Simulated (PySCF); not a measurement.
Gas-phase reaction: H3SiPH2 + SiH = PH2 + 2 SiH2

Energies from PySCF (xtb for GFN2), thermal terms from the rigid-rotor harmonic-oscillator model, ideal gas at 1 bar. † marks an energy on the PBE0/def2-TZVP geometry and frequencies; other levels use their own. MP2 and CCSD(T) freeze the core. Open shells (unrestricted): SiH (multiplicity 2), PH2 (multiplicity 2); the rest are closed-shell singlets. GFN2 has no spin-polarisation term. Spin-orbit splitting is ignored; it lowers the true energy and changes the entropy of SiH. B3LYP is the form with VWN-RPA correlation. PH2: computed as isolated molecules; such fragments, hydroxides, amides, oligomers or adducts are transient or little studied in the gas. MP2 isn't extrapolated to the basis-set limit. CCSD(T) isn't extrapolated to the basis-set limit.

```json
[
 {"level": "B3LYP/def2-TZVP†", "ΔH°(298 K), kJ": "251"},
 {"level": "CCSD(T)/def2-SVP†", "ΔH°(298 K), kJ": "[?]"},
 {"level": "GFN2-xTB", "ΔH°(298 K), kJ": "213"},
 {"level": "HF/def2-TZVP†", "ΔH°(298 K), kJ": "237"},
 {"level": "MP2/def2-SVP†", "ΔH°(298 K), kJ": "[?]"},
 {"level": "PBE/def2-TZVP†", "ΔH°(298 K), kJ": "[?]"},
 {"level": "PBE0/def2-QZVP†", "ΔH°(298 K), kJ": "283"},
 {"level": "PBE0/def2-SVP†", "ΔH°(298 K), kJ": "[?]"},
 {"level": "PBE0/def2-TZVP", "ΔH°(298 K), kJ": "283"},
 {"level": "LDA/def2-TZVP†", "ΔH°(298 K), kJ": "314"},
 {"level": "ωB97X-V/def2-TZVP†", "ΔH°(298 K), kJ": "279"}
]
```

Some entries are withheld; supply them.


- CCSD(T)/def2-SVP†, ΔH°(298 K), kJ: 244
- MP2/def2-SVP†, ΔH°(298 K), kJ: 269
- PBE/def2-TZVP†, ΔH°(298 K), kJ: 276
- PBE0/def2-SVP†, ΔH°(298 K), kJ: 281
